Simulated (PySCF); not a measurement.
C2H6AlF2N, SMILES [N](C)([Al]([F])[F])C. Atoms are numbered in the order given.

```xyz
12

Al     0.0000     0.0000    -0.7944
F      0.0000     1.4299    -1.6326
F      0.0000    -1.4299    -1.6326
N      0.0000     0.0000     0.9660
C      0.0000     1.2170     1.7573
C      0.0000    -1.2170     1.7573
H     -0.8912     1.2792     2.4129
H      0.8912     1.2792     2.4129
H      0.0000     2.1048     1.1064
H      0.8912    -1.2792     2.4129
H     -0.8912    -1.2792     2.4129
H      0.0000    -2.1048     1.1064
```

The structure is a stationary point at B3LYP-D3(BJ)/def2-SVP. The structure was generated by enumeration; whether it is a known compound was not checked. One conformer was computed; it need not be the lowest.

All values below come from PySCF with TDA-PBE/def2-SVPD.

Vertical excitations.  State labels are in the subgroup C2v.

Computed lowest excited states:
```json
[
 {"state": "S1", "symmetry": "B1", "energy (eV)": "4.00", "λ (nm)": "310", "f": "0.020", "main pairs": "HOMO→LUMO 100 %"},
 {"state": "S2", "symmetry": "A1", "energy (eV)": "5.73", "λ (nm)": "216", "f": "0.145", "main pairs": "HOMO→LUMO+1 93 %"},
 {"state": "S3", "symmetry": "B1", "energy (eV)": "5.76", "λ (nm)": "215", "f": "0.033", "main pairs": "HOMO→LUMO+2 100 %"},
 {"state": "S4", "symmetry": "A2", "energy (eV)": "6.12", "λ (nm)": "203", "f": "0.000", "main pairs": "HOMO→LUMO+3 100 %"},
 {"state": "S5", "symmetry": "B1", "energy (eV)": "6.93", "λ (nm)": "179", "f": "0.004", "main pairs": "HOMO→LUMO+4 99 %"},
 {"state": "S6", "symmetry": "A1", "energy (eV)": "7.12", "λ (nm)": "174", "f": "0.124", "main pairs": "HOMO−1→LUMO 89 %"},
 {"state": "S7", "symmetry": "B1", "energy (eV)": "7.20", "λ (nm)": "172", "f": "0.000", "main pairs": "HOMO→LUMO+5 99 %"},
 {"state": "S8", "symmetry": "A2", "energy (eV)": "7.41", "λ (nm)": "167", "f": "0.000", "main pairs": "HOMO→LUMO+7 100 %"},
 {"state": "S9", "symmetry": "B2", "energy (eV)": "7.44", "λ (nm)": "167", "f": "0.000", "main pairs": "HOMO−2→LUMO 100 %"},
 {"state": "S10", "symmetry": "A1", "energy (eV)": "7.53", "λ (nm)": "165", "f": "0.005", "main pairs": "HOMO→LUMO+6 91 %"},
 {"state": "T1", "symmetry": "B1", "energy (eV)": "3.69", "λ (nm)": "336", "f": "0", "main pairs": "HOMO→LUMO 99 %"},
 {"state": "T2", "symmetry": "A1", "energy (eV)": "4.76", "λ (nm)": "260", "f": "0", "main pairs": "HOMO→LUMO+1 99 %"},
 {"state": "T3", "symmetry": "B1", "energy (eV)": "5.62", "λ (nm)": "221", "f": "0", "main pairs": "HOMO→LUMO+2 100 %"},
 {"state": "T4", "symmetry": "A2", "energy (eV)": "6.01", "λ (nm)": "206", "f": "0", "main pairs": "HOMO→LUMO+3 100 %"}
]
```
Triplets are in the Tamm–Dancoff approximation.
